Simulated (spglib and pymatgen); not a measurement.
# LiGaBr3 in P2₁/m

Space group P2₁/m (No. 11); a = 6.590 Å, b = 10.437 Å, c = 7.987 Å, α = 90.00°, β = 93.49°, γ = 90.00°

```
atom  site  symmetry       x       y       z
----  ----  --------  ------  ------  ------
Li      2c        -1  0.0000  0.0000  0.5000
Li      2b        -1  0.5000  0.0000  0.0000
Ga      2e         m  0.0274  0.2500  0.0392
Ga      2e         m  0.1346  0.2500  0.7571
Br      4f         1  0.3366  0.0690  0.6851
Br      2e         m  0.6671  0.2500  0.0680
Br      4f         1  0.1727  0.0686  0.1904
Br      2e         m  0.1325  0.7500  0.4607
```

Q: Generate every atomic position in the conventional cell.

A: 20 atoms, in fractional coordinates:

| atom | x | y | z |
|---|---|---|---|
| Li | 0.0000 | 0.0000 | 0.5000 |
| Li | 0.0000 | 0.5000 | 0.5000 |
| Li | 0.5000 | 0.0000 | 0.0000 |
| Li | 0.5000 | 0.5000 | 0.0000 |
| Ga | 0.0274 | 0.2500 | 0.0392 |
| Ga | 0.9726 | 0.7500 | 0.9608 |
| Ga | 0.1346 | 0.2500 | 0.7571 |
| Ga | 0.8654 | 0.7500 | 0.2429 |
| Br | 0.3366 | 0.0690 | 0.6851 |
| Br | 0.3366 | 0.4310 | 0.6851 |
| Br | 0.6634 | 0.5690 | 0.3149 |
| Br | 0.6634 | 0.9310 | 0.3149 |
| Br | 0.3329 | 0.7500 | 0.9320 |
| Br | 0.6671 | 0.2500 | 0.0680 |
| Br | 0.1727 | 0.0686 | 0.1904 |
| Br | 0.1727 | 0.4314 | 0.1904 |
| Br | 0.8273 | 0.5686 | 0.8096 |
| Br | 0.8273 | 0.9314 | 0.8096 |
| Br | 0.1325 | 0.7500 | 0.4607 |
| Br | 0.8675 | 0.2500 | 0.5393 |

Structure: Materials Project mp-28327, relaxed with DFT. By spglib and pymatgen, symprec 0.01 Å.
